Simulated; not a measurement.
# What GeH2 (model cell, started as CdI2 type) distorts into

Aim: this structure of GeH2 (model cell, started as CdI2 type) is to be tested for unstable modes, and one is followed downhill.

Calculated with an electronic-structure code; DFT PBEsol, scalar-relativistic, plane waves, PAW.

The structure was built from a prototype and need not be the compound's stable phase.

### 1. Set-up

Symmetry: P-3m1, No. 164, trigonal system. The conventional cell has a = 3.264 Å, b = 3.264 Å, c = 2.887 Å, α = 90.00°, β = 90.00°, γ = 120.00°. Nearest to Ge lie 6 H at 1.99 Å. Nearest to H lie 3 Ge at 1.99 Å. Farther neighbours are not listed.

### 2. The dispersion

The cell comes from relaxations at this level that are not shown. Stability and thermal properties need the whole zone. Linear response on a 3×3×4 q mesh gives force constants as far as a supercell of that size would.

input.yaml

```yaml
crystal:
  lattice:
    - [3.2636993612, 0.0, 0.0]
    - [-1.6318496806, 2.8264465571, 0.0]
    - [0.0, 0.0, 2.887496109]
  atoms:
    - { symbol: Ge, position: [0.0, 0.0, 0.0] }
    - { symbol: H, position: [0.3333333333, 0.6666666667, 0.2221277422] }
    - { symbol: H, position: [0.6666666667, 0.3333333333, 0.7778722578] }
kpoints:
  mp_grid: { grid: [12, 12, 16] }
hamiltonian:
  xc: pbesol
scf:
  occupations: { method: methfessel_paxton, width: 0.15 }
output:
  eigenvalues: true
phonons:
  method: dfpt
  qmesh: [3, 3, 4]
  temperatures: { t_max: 1000, t_step: 50 }
  qpath:
    path:
      - [[0.0, 0.0, 0.0], [0.5, 0.0, 0.0], [0.33333333, 0.33333333, 0.0], [0.0, 0.0, 0.0], [0.0, 0.0, 0.5], [0.5, 0.0, 0.5], [0.33333333, 0.33333333, 0.5], [0.0, 0.0, 0.5]]
      - [[0.5, 0.0, 0.5], [0.5, 0.0, 0.0]]
      - [[0.33333333, 0.33333333, 0.5], [0.33333333, 0.33333333, 0.0]]
    npoints: 10
```

On the command line:

```
> dft run input.yaml --threads 4 --pin off --max-ram 7168MiB --backend cpu --events-out ev --progress --plain --runs-dir out
```

Numbers of over 12 decimals in the logs are rounded to 6 here.

What it wrote:

```text
Warning: phonons: the dynamical matrix that this run interpolates holds no multipole term above the dipole-dipole one, and a site of this crystal is no centre of inversion, so its interpolated transverse optical and acoustic branches and sound speeds can stay off near Gamma, and the density of states and the thermodynamics with them. What a run solves at a wave vector of phonons.qpoints, Gamma apart, where the deck admits one, is free of this, and under fd what a larger phonons.supercell samples
Engine: dft, aarch64-unknown-linux-gnu
Pseudopotentials: kind: paw
Pseudopotential: Ge, paw, valence charge 14, recommended cutoff 420 eV (normal), Ge.paw
Pseudopotential: H, paw, valence charge 1, recommended cutoff 420 eV (normal), H.paw
Functional definition: PBEsol
  exchange = pbesol_x
  correlation = pbesol_c
Crystal: 3 atoms, lattice volume = 26.636 Å³
Basis set: ecut = 420 eV, 525 PW (Γ), exchange–correlation on 48×48×40 points (8 copies of the dense FFT grid, shifted against one another)
Bands: 12, of which v1, the nominal top of the filled ones, is band 8 counted from 1 (7 counted from 0)
Symmetry: 12 space group operations
k-points: 255 of 2304
Non-local potential: Ge, projectors of the file, l = 0: 2, l = 1: 2, l = 2: 3, l = 3: 1
Non-local potential: H, projectors of the file, l = 0: 2, l = 1: 1
PAW form: soft (Blöchl's): semilocal exchange-correlation on the pseudo side does not see the compensation charge
PAW frozen core: Ge, regenerated for the run's functional, and the local potential with it (the file was generated under x = pbe(κ = 0.804, μ = 0.219515), c = pbe(β = 0.066725))
PAW one-centre angular grid: Ge, 590 points (default); XC on 64 Gauss nodes
PAW one-centre angular grid: H, 110 points (default); XC on 64 Gauss nodes
Initial density: superposition of atomic densities (neutral atoms: chi_scale 0, normalization atom), corrected by the library's trained network
Initial wavefunctions: pseudopotential atomic-orbital guess
Functional: x = pbesol(κ = 0.804, μ = 0.123457), c = pbesol(β = 0.046)
SCF iter   1: F=—  HF=-4283.290627 eV  |F-HF|=—  |Δ(HF+E_count)|=         —  Δρ=3.81e-3  dr2=1.68e-3  ethr=1.77e-3  ⟨swp⟩=4.8  Hψ=15362  notcnv=0
preconditioner: auto → none  [metal: Δε(μ)=0.025 eV  Ē_g=23.492 eV  σ=0.150 eV  W_gap=0.14  n_scr=8 (ndim 8)  ℏωp=28.8 eV  f_vac=0.000  D(μ)=0.40/eV (n_scr^D=0)  sad-step TF]
SCF iter   2: F=—  HF=-4283.289962 eV  |F-HF|=—  |Δ(HF+E_count)|=   6.65e-4  S|Δr|=    0.00e0  Δρ=1.89e-3  dr2=4.29e-4  ethr=1.05e-5  ⟨swp⟩=2.1  Hψ=6936  notcnv=0
SCF iter   3: F=—  HF=-4283.289941 eV  |F-HF|=—  |Δ(HF+E_count)|=   2.11e-5  S|Δr|=    0.00e0  Δρ=3.93e-4  dr2=2.46e-5  ethr=2.68e-6  ⟨swp⟩=1.0  Hψ=3022  notcnv=0
SCF iter   4: F=—  HF=-4283.289936 eV  |F-HF|=—  |Δ(HF+E_count)|=   5.19e-6  S|Δr|=    0.00e0  Δρ=7.21e-5  dr2=8.45e-7  ethr=1.54e-7  ⟨swp⟩=2.0  Hψ=4991  notcnv=0
SCF iter   5: F=—  HF=-4283.289936 eV  |F-HF|=—  |Δ(HF+E_count)|=   3.95e-7  S|Δr|=    0.00e0  Δρ=1.28e-5  dr2=1.57e-8  ethr=5.28e-9  ⟨swp⟩=2.0  Hψ=5020  notcnv=0
SCF iter   6: F=—  HF=-4283.289936 eV  |F-HF|=—  |Δ(HF+E_count)|=   5.80e-8  S|Δr|=    0.00e0  Δρ=2.22e-6  dr2=1.21e-9  ethr=9.80e-11  ⟨swp⟩=2.0  Hψ=5052  notcnv=0
SCF iter   7: F=—  HF=-4283.289936 eV  |F-HF|=—  |Δ(HF+E_count)|=  6.18e-11  S|Δr|=    0.00e0  Δρ=5.06e-7  dr2=4.29e-11  ethr=7.59e-12  ⟨swp⟩=2.1  Hψ=3750  notcnv=0
SCF iter   8: F=-4283.289936 eV  HF=-4283.289936 eV  |F-HF|=1.82e-12  |Δ(HF+E_count)|=  1.46e-11  S|Δr|=    0.00e0  Δρ=2.89e-8  dr2=1.86e-13  ethr=1.00e-12  ⟨swp⟩=5.3  Hψ=11389  notcnv=0
SCF 1 converged in 8 iterations: F = -4283.289936 eV  dr2 = 1.86e-13
  greatest PAW one-centre occupation: 0.998 electrons in one spin orbital (limit 2), on the Ge atom at site 0 (counted from 0), in its partial waves of l = 2
Initial density: read from a saved state, or passed on in memory by an earlier SCF of this step, an earlier step, the calling program or the single point that the run made first
iter 1 solved again at ethr=1.63e-8 eV; its pass at ethr=3.10e-3 eV (dr2=2.61e-6 eV) is discarded
SCF iter   1: F=—  HF=-4283.289936 eV  |F-HF|=—  |Δ(HF+E_count)|=         —  Δρ=1.05e-7  dr2=1.81e-12  ethr=1.63e-8  ⟨swp⟩=3.0  Hψ=23671  notcnv=0
eigensolver tolerance schedule: the retry pair's looser diagonalisation over-reported the residual by 1442541.75 of it (diagonalisation noise at an unbounded share of the residual, at the tolerance the schedule requests for it); recorded, not acted on — ethr = c·dr2/N_el stays at c = 1.0e-1
preconditioner: auto → none  [metal: Δε(μ)=0.052 eV  Ē_g=23.538 eV  σ=0.150 eV  W_gap=0.28  n_scr=8 (ndim 8)  ℏωp=28.8 eV  f_vac=0.000  D(μ)=0.38/eV (n_scr^D=0)]
SCF iter   2: F=—  HF=-4283.289936 eV  |F-HF|=—  |Δ(HF+E_count)|=   8.33e-8  S|Δr|=    0.00e0  Δρ=7.04e-8  dr2=1.11e-12  ethr=1.00e-12  ⟨swp⟩=4.3  Hψ=11764  notcnv=0
SCF iter   3: F=-4283.289936 eV  HF=-4283.289936 eV  |F-HF|=3.64e-12  |Δ(HF+E_count)|=    0.00e0  S|Δr|=    0.00e0  Δρ=3.90e-8  dr2=3.55e-13  ethr=1.00e-12  ⟨swp⟩=1.0  Hψ=7152  notcnv=0
SCF 2 converged in 3 iterations: F = -4283.289936 eV  dr2 = 3.55e-13
phonons: the bands overlap, so this run is a metal and interpolates without the dipole-dipole term. If the crystal is really an insulator or semiconductor, its LO-TO splitting is missing
NSCF: frozen V_eff on 255 k-points
NSCF: frozen V_eff on 632 k-points
DFPT response loops at q = (0, 0, 0) (fractional): preconditioner auto → Kerker (q_TF=auto, 2.506 Å⁻¹) (partly filled bands, converged f_vac=0.000); β = 1.00, the filter's whole step (`scf.mixing.beta` (0.50) is not read by the response loops under this deck's `scf.mixing.preconditioner`; to damp them name `kerker` or `kerker_dos`, under which they read `scf.mixing.beta`, and type it under 1.00, their step now; both keys bind the ground state too); Broyden in place of MSR1
NSCF: frozen V_eff on 2496 k-points
DFPT response loops at q = (0, 0, 0.25) (fractional): mixed as the last ones told, above
NSCF: frozen V_eff on 1264 k-points
DFPT response loops at q = (0, 0, -0.5) (fractional): mixed as the last ones told, above
NSCF: frozen V_eff on 2496 k-points
DFPT response loops at q = (0, 0.333333, 0) (fractional): mixed as the last ones told, above
NSCF: frozen V_eff on 2496 k-points
DFPT response loops at q = (0, 0.333333, 0.25) (fractional): mixed as the last ones told, above
NSCF: frozen V_eff on 2496 k-points
DFPT response loops at q = (0, 0.333333, -0.5) (fractional): mixed as the last ones told, above
NSCF: frozen V_eff on 2496 k-points
DFPT response loops at q = (0, 0.333333, -0.25) (fractional): mixed as the last ones told, above
NSCF: frozen V_eff on 2328 k-points
DFPT response loops at q = (0.333333, 0.333333, 0) (fractional): mixed as the last ones told, above
NSCF: frozen V_eff on 4608 k-points
DFPT response loops at q = (0.333333, 0.333333, 0.25) (fractional): mixed as the last ones told, above
NSCF: frozen V_eff on 2328 k-points
DFPT response loops at q = (0.333333, 0.333333, -0.5) (fractional): mixed as the last ones told, above
SCF converged after 8 iterations
Stability not checked: this state was not tested for a lower state beside it, because cold or Methfessel-Paxton smearing, or corrected tetrahedra, fill the levels in a way that the test cannot read (fill_not_monotonic; see scf.lower_state_search)
Free energy (F): -4283.289936 eV
Harris-Foulkes:  -4283.289936 eV  (|F-HF|=1.82e-12)
Internal energy: -4283.290214 eV  (E = F + TS)
E sigma→0 (E₀):  -4283.290005 eV
Entropy (-TS):   0.000279 eV (0.093 meV/atom)
Fermi energy:    7.956976 eV
--- Per-component energies (eV) ---
  E_band       = -151.878483
  E_kinetic    = 136.511624
  E_local      = -2346.587014  (includes V_loc(G=0)·N_el)
  E_nonlocal   = 419.670836
  E_hartree    = 1016.965019
  E_xc         = -92.493868
  E_vxc        = -87.483150  (∫ρ·V_xc dr)
  E_paw        = -1976.536777  (= ΣΔE_a)
  E_vpaw       = -307.919288  (= ΣTr[D̂ρ^β])
  E_aug_tail   = -0.001551  (compensation charges beyond the density's cutoff)
  E_ewald      = -1441.736420
  E_core_change = 0.917936  (= ΣΔE_core)
  E_smearing   = 0.000279  (= −TS)
  E_closure    = 0.000000  (closes the sum)
  Σ components = -4283.289936   (vs F -4283.289936, Δ=0.00e0)
--- Band table (eV; the first three rows and the last of 255) ---
  k-point 0: bands = [... 4 lower, -16.6360, -5.3447, 8.0037, 12.1042, 12.1042, 12.1877, 15.1904, 16.3476]
  k-point 1: bands = [... 4 lower, -16.6375, -5.2817, 7.7576, 12.1626, 12.1626, 12.2219, 14.3098, 17.2980]
  k-point 2: bands = [... 4 lower, -16.6417, -5.0936, 7.0437, 12.3125, 12.3349, 12.3349, 13.5286, 17.4823]
  k-point 254: bands = [... 4 lower, -16.5968, 2.9055, 3.4293, 3.4293, 6.1384, 9.8960, 9.8960, 21.1261]
--- Phonons (Γ-DFPT): 4 representative perturbations + reference (Σ response iterations 15) ---
  ASR residual: 1.504e-5 → 0.000e0 eV/Å²; symmetrization residual: 6.180e-7 eV/Å²
  ASR residual per site (eV/Å²): 1.50e-5 7.21e-7 7.21e-7
  Γ frequencies (cm⁻¹): -523.45 -523.45 0.00 0.00 0.00 531.77 929.71 929.71 931.17
--- Phonons (arbitrary-q DFPT): 10 irreducible q on the 3×3×4 mesh ---
  q = [0.0000, 0.0000, 0.0000] (star 1, of the zone-centre solve; hermiticity 5.84e-7, symmetrization 2.92e-12): -523.45 -523.45 0.00 0.00 0.00 531.77 929.71 929.71 931.17
  q = [0.0000, 0.0000, 0.2500] (star 2, 4 solved perturbations in 3488 linear systems a pass and spin channel, the states on 1248 of 2304 k-point pairs; hermiticity 1.65e-7, symmetrization 6.59e-12): -356.19 -356.19 83.13 83.13 88.45 644.47 890.18 899.87 899.87
  q = [0.0000, 0.0000, -0.5000] (star 1, 4 solved perturbations in 1774 linear systems a pass and spin channel, the states on 632 of 2304 k-point pairs; hermiticity 1.48e-5, symmetrization 7.40e-6): -256.25 -256.25 135.34 163.12 163.12 752.40 802.20 802.20 843.56
  q = [0.0000, 0.3333, 0.0000] (star 6, 6 solved perturbations on 1248 of 2304 k-point pairs; hermiticity 9.92e-8, symmetrization 2.15e-12): -90.73 25.17 124.24 381.37 424.21 516.27 719.43 839.50 895.60
  q = [0.0000, 0.3333, 0.2500] (star 6, 6 solved perturbations on 1248 of 2304 k-point pairs; hermiticity 1.31e-7, symmetrization 4.90e-12): -120.07 -117.33 107.69 280.32 400.20 530.01 771.96 823.57 895.93
  q = [0.0000, 0.3333, -0.5000] (star 6, 6 solved perturbations on 1248 of 2304 k-point pairs; hermiticity 1.04e-7, symmetrization 9.20e-13): -107.75 -96.60 142.35 368.94 423.50 476.86 760.33 814.95 880.65
  q = [0.0000, 0.3333, -0.2500] (star 6, 6 solved perturbations on 1248 of 2304 k-point pairs; hermiticity 8.19e-8, symmetrization 5.19e-12): -92.51 -89.57 136.86 256.17 467.07 517.60 774.36 814.06 871.84
  q = [0.3333, 0.3333, 0.0000] (star 2, 4 solved perturbations in 3152 linear systems a pass and spin channel, the states on 1164 of 2304 k-point pairs; hermiticity 7.95e-8, symmetrization 2.90e-8): -731.24 31.02 111.13 111.13 479.41 479.41 745.91 797.52 797.52
  q = [0.3333, 0.3333, 0.2500] (star 4, 4 solved perturbations in 6208 linear systems a pass and spin channel, the states on 2304 of 2304 k-point pairs; hermiticity 5.44e-8, symmetrization 3.64e-8): -455.95 27.38 27.38 100.79 387.27 387.27 690.69 842.85 842.85
  q = [0.3333, 0.3333, -0.5000] (star 2, 4 solved perturbations in 3152 linear systems a pass and spin channel, the states on 1164 of 2304 k-point pairs; hermiticity 4.32e-6, symmetrization 2.16e-6): -307.26 -193.63 -193.63 202.06 258.23 258.23 545.48 838.00 838.00
  sum rule: each row above includes the acoustic sum rule's correction from the zone centre's row sums; it moved no ω² by more than (0.44 cm⁻¹)²
  mesh force constants: q→R imaginary residual 0.00e0; ASR residual 1.504e-5 → 0.000e0 eV/Å²; symmetrization residual 3.997e-15 eV/Å²
  interpolated dispersion: 93 rows × 9 modes
  density of states and harmonic sums: on the 24×24×24 q-mesh, interpolated from the force constants of a 3×3×4 supercell (no non-analytic term)
  largest difference from the sums on the solved wave vectors: F 5.67e-3 eV, S 1.60e-5 and C_V 7.88e-6 eV/K
  zero-point energy: 0.227906 eV/cell   skipped modes (ω ≤ 0): 2364, of them read as no rigid motion or as one in doubt: 2361 (1.781e0 modes/cell left out, lowest -731.24 cm⁻¹)   left out of the sums: 1.98e-1 of the cell's modes: C_V's classical limit lies that fraction below 3 k_B per atom; for a crystal, a wire or a layer, F and S can be off by more, and a phonons.interpolated_qmesh denser along its periods is the remedy for the sampling
```

Run time: 4.2 min. Hardware: 4 threads of Arm Neoverse V2, shared host; peak memory 1.9 GiB; 16 min of CPU time.

In the SCF lines HF is the Harris–Foulkes energy and dr2 the Hartree energy of the density residual, in eV; the loop may stop once dr2 is under the threshold and the program's other checks hold. Hψ counts applications of the Hamiltonian.

Numbers from this step:

* volume per atom: 8.879 Å³
* gap on the k-mesh: 0 eV
* sum-rule residual before enforcement: 1.50e-5 eV/Å²
* lowest frequency on the path: -731.2 cm⁻¹
* point group: -3m
* highest frequency on the path or at a solved wavevector: 936.7 cm⁻¹
* highest optical mode at the zone centre (no LO-TO term): 931.2 cm⁻¹
* lowest optical zone-centre mode: -523.5 cm⁻¹
* lowest mode on the q mesh (acoustic modes at Γ apart): -731.2 cm⁻¹

Frequencies (cm⁻¹) solved at each irreducible wavevector; negative means imaginary. Frequencies by wavevector, by row:

| q in reciprocal lattice units | star | mode 1 | mode 2 | mode 3 | mode 4 | mode 5 | mode 6 | mode 7 | mode 8 | mode 9 |
| --- | --- | --- | --- | --- | --- | --- | --- | --- | --- | --- |
| 0 0 0 | 1 | -523.5 | -523.5 | 0 | 0 | 0 | 531.8 | 929.7 | 929.7 | 931.2 |
| 0 0 0.25 | 2 | -356.2 | -356.2 | 83.1 | 83.1 | 88.5 | 644.5 | 890.2 | 899.9 | 899.9 |
| 0 0 -0.5 | 1 | -256.2 | -256.2 | 135.3 | 163.1 | 163.1 | 752.4 | 802.2 | 802.2 | 843.6 |
| 0 0.3333 0 | 6 | -90.7 | 25.2 | 124.2 | 381.4 | 424.2 | 516.3 | 719.4 | 839.5 | 895.6 |
| 0 0.3333 0.25 | 6 | -120.1 | -117.3 | 107.7 | 280.3 | 400.2 | 530 | 772 | 823.6 | 895.9 |
| 0 0.3333 -0.5 | 6 | -107.8 | -96.6 | 142.3 | 368.9 | 423.5 | 476.9 | 760.3 | 815 | 880.6 |
| 0 0.3333 -0.25 | 6 | -92.5 | -89.6 | 136.9 | 256.2 | 467.1 | 517.6 | 774.4 | 814.1 | 871.8 |
| 0.3333 0.3333 0 | 2 | -731.2 | 31 | 111.1 | 111.1 | 479.4 | 479.4 | 745.9 | 797.5 | 797.5 |
| 0.3333 0.3333 0.25 | 4 | -455.9 | 27.4 | 27.4 | 100.8 | 387.3 | 387.3 | 690.7 | 842.9 | 842.9 |
| 0.3333 0.3333 -0.5 | 2 | -307.3 | -193.6 | -193.6 | 202.1 | 258.2 | 258.2 | 545.5 | 838 | 838 |

Interpolated from a 3×3×4 q mesh. Phonon branches along the path, in cm⁻¹:

| point | branch 1 | branch 2 | branch 3 | branch 4 | branch 5 | branch 6 | branch 7 | branch 8 | branch 9 |
| --- | --- | --- | --- | --- | --- | --- | --- | --- | --- |
| Γ | -524 | -524 | 0 | 0 | 0 | 532 | 930 | 930 | 931 |
| halfway | -169 | 44 | 120 | 215 | 387 | 566 | 724 | 901 | 912 |
| M | -270 | -52 | 52 | 299 | 516 | 537 | 704 | 816 | 834 |
| halfway | -562 | 37 | 44 | 173 | 462 | 572 | 714 | 805 | 831 |
| K | -731 | 31 | 111 | 111 | 479 | 479 | 746 | 798 | 798 |
| halfway | -166 | 42 | 137 | 201 | 469 | 517 | 692 | 877 | 919 |
| Γ | -524 | -524 | 0 | 0 | 0 | 532 | 930 | 930 | 931 |
| halfway | -356 | -356 | 83 | 83 | 88 | 644 | 890 | 900 | 900 |
| A | -256 | -256 | 135 | 163 | 163 | 752 | 802 | 802 | 844 |
| halfway | -128 | 81 | 127 | 390 | 404 | 534 | 803 | 814 | 871 |
| L | -309 | -88 | 144 | 281 | 374 | 572 | 646 | 823 | 871 |
| halfway | -321 | -125 | 118 | 248 | 294 | 428 | 601 | 841 | 849 |
| H | -307 | -194 | -194 | 202 | 258 | 258 | 546 | 838 | 838 |
| halfway | -136 | 104 | 121 | 400 | 406 | 474 | 764 | 811 | 886 |
| A | -256 | -256 | 135 | 163 | 163 | 752 | 802 | 802 | 844 |
| jump to L | -309 | -88 | 144 | 281 | 374 | 572 | 646 | 823 | 871 |
| halfway | -222 | -80 | 84 | 286 | 416 | 558 | 680 | 813 | 873 |
| M | -270 | -52 | 52 | 299 | 516 | 537 | 704 | 816 | 834 |
| jump to H | -307 | -194 | -194 | 202 | 258 | 258 | 546 | 838 | 838 |
| halfway | -456 | 27 | 27 | 101 | 387 | 387 | 691 | 843 | 843 |
| K | -731 | 31 | 111 | 111 | 479 | 479 | 746 | 798 | 798 |

The phonon branches as a text plot (rows in cm⁻¹):

```
    902 |******      **********      ****     ***   ****
    832 |    * **** * *        **********************************
    763 |  * **   ****  *       ***  **         *  *           **
    693 |   *  ***   ***       *   *   *       *  *   *****  **
    624 |            **      **     *   ***  **  *  **     **
    554 |****  **** *   *****          **  **   *   *******
    485 |    ***** *   *             **  *              ***    **
    415 |   **    * *   *            **   *    **     **     **
    346 |     *      **             * ****   *****  **      *
    276 |  *   **                  *   ********  ** ********
    207 |   *    *     *          *        ***    **       *
    137 |  ***    *******      ************   ********      *  **
     68 | *** ***** ******* ***     **         **     *****  ****
     -1 |**  *    ***    ****                *               *
    -71 |    ****    **            *  ****    *  *  *******
   -140 |   * *        *           ****   ** * ****        **
   -210 |             *           *        ** *   **  ***
   -279 |  *   *        *      ***     **   **      **   **
   -349 |       *        *    *          ***               **
   -418 | *              *   *
   -488 |**          *    * *                                *
   -557 |        *         *                                  *
   -627 |
   -696 |         ***                                          **
         Γ     M   K       Γ     A      L   H     A|L    M|H    K
```

Symmetry leaves 10 wavevectors to solve. The lowest mode among them, the acoustic zeros apart, lies at q = (0.333, 0.333, 0) and is imaginary, 731.2i cm⁻¹, so the energy falls along it.

### 3. The mode frozen in, largest atomic shift 0 Å

The mode followed lies at Γ with frequency 523.5i cm⁻¹ and is 2-fold degenerate, one of the unstable modes though not the softest. At small amplitude the distorted cell has space group no. 1 by a symmetry search on the positions. The undistorted cell that holds it gives the zero of energy on the same k mesh.

input.yaml, the sections that differ from step 2:

```yaml
output:
  forces: true
  stress: true
  eigenvalues: true
# crystal, kpoints, hamiltonian, scf: as in step 2
# phonons: removed
```

What it wrote:

```text
[...]
Crystal: 3 atoms, lattice volume = 26.636 Å³
Basis set: ecut = 420 eV, 525 PW (Γ), exchange–correlation on 48×48×40 points (8 copies of the dense FFT grid, shifted against one another)
Bands: 12, of which v1, the nominal top of the filled ones, is band 8 counted from 1 (7 counted from 0)
Symmetry: 12 space group operations
[...]
k-points: 255 of 2304
[...]
--- Band table (eV; the first three rows and the last of 255) ---
  k-point 0: bands = [... 4 lower, -16.6353, -5.3447, 8.0037, 12.1043, 12.1043, 12.1877, 15.1905, 16.3476]
  k-point 1: bands = [... 4 lower, -16.6368, -5.2817, 7.7576, 12.1627, 12.1627, 12.2219, 14.3098, 17.2980]
  k-point 2: bands = [... 4 lower, -16.6410, -5.0936, 7.0437, 12.3125, 12.3350, 12.3350, 13.5287, 17.4823]
  k-point 254: bands = [... 4 lower, -16.5961, 2.9055, 3.4293, 3.4293, 6.1384, 9.8960, 9.8960, 21.1262]
[key lines of the parts left out:]
SCF converged after 5 iterations
Free energy (F): -4283.289936 eV
Fermi energy:    7.957001 eV
P = ⅓ Tr σ = 0.0002 GPa (0.002 kbar)
```

Wall time 0.9 s (4 threads); peak memory 0.35 GiB; 3 s of CPU time.

This step gave:

```yaml
pressure: 1.87e-4 GPa
energy_from_the_undistorted_cell: 0 meV/atom
```

The run ends at a pressure of 0.00 GPa.

[end of part 1 of 3]

[Logs are printed without paths, hosts, clocks, repeated set-up lines and the standing remarks that a program may print on its own settings, such as how far it seeks lower states.]

[Hosts, paths, dates, database ids (printed as entryN), source tags and the programs' standing remarks are cut or masked in the printed files.]
